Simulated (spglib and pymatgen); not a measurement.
# BiPO4: one structure

```cif
data_Bi2O8P2
_chemical_formula_sum 'Bi2 P2 O8'
_space_group_name_H-M_alt 'P21/m'
_space_group_IT_number 11
_space_group_name_Hall '-P 2yb'
_cell_length_a 4.78052
_cell_length_b 7.28307
_cell_length_c 4.81158
_cell_angle_alpha 90.000
_cell_angle_beta 94.896
_cell_angle_gamma 90.000
loop_
_atom_site_label
_atom_site_type_symbol
_atom_site_symmetry_multiplicity
_atom_site_Wyckoff_symbol
_atom_site_fract_x
_atom_site_fract_y
_atom_site_fract_z
_atom_site_occupancy
Bi1 Bi 2 e 0.13119 0.75000 0.13693 1
P1 P 2 e 0.34004 0.25000 0.33212 1
O1 O 4 f 0.18953 0.08513 0.17468 1
O2 O 2 e 0.29687 0.25000 0.64666 1
O3 O 2 e 0.65997 0.25000 0.30711 1
```

**Question.** List the strongest reflections for Cu Kα radiation (λ = 1.54184 Å).

**Answer.** Simulated powder pattern, Cu Kα, λ = 1.54184 Å (kinematic, ideal powder, no thermal factors, no anomalous dispersion; the 30 strongest lines at most, above 1 %, up to 2θ = 90°):

```
2θ (°)  d (Å)  I/Imax (%)          hkl
------  -----  ----------  -----------
18.51   4.794          39        (001)
18.63   4.763          41        (100)
22.20   4.004          44        (011)
22.30   3.986          40        (110)
24.44   3.642         100        (020)
25.21   3.533          89     (-1 0 1)
30.16   2.963          94        (111)
30.84   2.900          15        (021)
30.91   2.893          18        (120)
35.40   2.536          48     (-1 2 1)
39.58   2.277          39        (012)
39.82   2.264          40        (210)
40.67   2.219          11     (-1 0 2)
40.85   2.209          11     (-2 0 1)
41.70   2.166          19        (031)
41.76   2.163          18        (130)
42.60   2.122          11     (-1 1 2)
43.70   2.071          12        (102)
43.87   2.064          10        (201)
46.74   1.944          38        (131)
48.18   1.889          12     (-2 2 1)
50.10   1.821          14        (040)
51.75   1.767          13     (-2 0 2)
53.74   1.706          23        (032)
53.93   1.700          22        (230)
56.89   1.618          13     (-1 4 1)
58.03   1.589          14     (-2 2 2)
60.90   1.521          12     (-1 1 3)
61.25   1.513          13     (-3 1 1)
70.93   1.329          11  (151)+(330)
```

The structure is the DFT-relaxed one (GGA, GGA+U or r2SCAN) of Materials Project entry mp-558798. Worked out with spglib and pymatgen to 0.01 Å.
